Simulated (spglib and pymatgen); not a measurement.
Here is the system:

```cif
data_B16Ce4Re4
_chemical_formula_sum 'Ce4 Re4 B16'
_space_group_name_H-M_alt 'P 1'
_space_group_IT_number 1
_cell_length_a 6.00452
_cell_length_b 11.63199
_cell_length_c 3.67895
_cell_angle_alpha 90.000
_cell_angle_beta 90.000
_cell_angle_gamma 90.000
loop_
_space_group_symop_operation_xyz
  'x, y, z'
loop_
_atom_site_label
_atom_site_type_symbol
_atom_site_fract_x
_atom_site_fract_y
_atom_site_fract_z
_atom_site_occupancy
Ce1 Ce 0.12662 0.65035 0.00000 1
Ce2 Ce 0.87338 0.34965 0.00000 1
Ce3 Ce 0.62662 0.84965 0.00000 1
Ce4 Ce 0.37338 0.15035 0.00000 1
Re1 Re 0.13600 0.90865 0.00000 1
Re2 Re 0.86400 0.09135 0.00000 1
Re3 Re 0.63600 0.59135 0.00000 1
Re4 Re 0.36400 0.40865 0.00000 1
B1 B 0.52451 0.30985 0.50000 1
B2 B 0.47549 0.69015 0.50000 1
B3 B 0.02451 0.19015 0.50000 1
B4 B 0.97549 0.80985 0.50000 1
B5 B 0.38822 0.54602 0.50000 1
B6 B 0.61178 0.45398 0.50000 1
B7 B 0.88822 0.95398 0.50000 1
B8 B 0.11178 0.04602 0.50000 1
B9 B 0.21485 0.31526 0.50000 1
B10 B 0.78515 0.68474 0.50000 1
B11 B 0.71485 0.18474 0.50000 1
B12 B 0.28515 0.81526 0.50000 1
B13 B 0.13874 0.46874 0.50000 1
B14 B 0.86126 0.53126 0.50000 1
B15 B 0.63874 0.03126 0.50000 1
B16 B 0.36126 0.96874 0.50000 1
```

Reduce this cell to its standard setting and name the space group.

Orthorhombic, point group mmm, Pearson symbol oP24; the primitive cell holds 24 atoms. Sites, in one of the equivalent choices of origin:

Space group Pbam (No. 55); a = 6.0045 Å, b = 11.6320 Å, c = 3.6789 Å, α = 90.00°, β = 90.00°, γ = 90.00°

| atom | site | symmetry | x | y | z |
|---|---|---|---|---|---|
| Ce | 4g | ..m | 0.3734 | 0.1504 | 0.0000 |
| Re | 4g | ..m | 0.3640 | 0.4087 | 0.0000 |
| B | 4h | ..m | 0.0245 | 0.1902 | 0.5000 |
| B | 4h | ..m | 0.1118 | 0.0460 | 0.5000 |
| B | 4h | ..m | 0.2149 | 0.3153 | 0.5000 |
| B | 4h | ..m | 0.1387 | 0.4687 | 0.5000 |

Structure: Materials Project mp-22361, relaxed with DFT. Analysis: spglib and pymatgen, 0.01 Å.
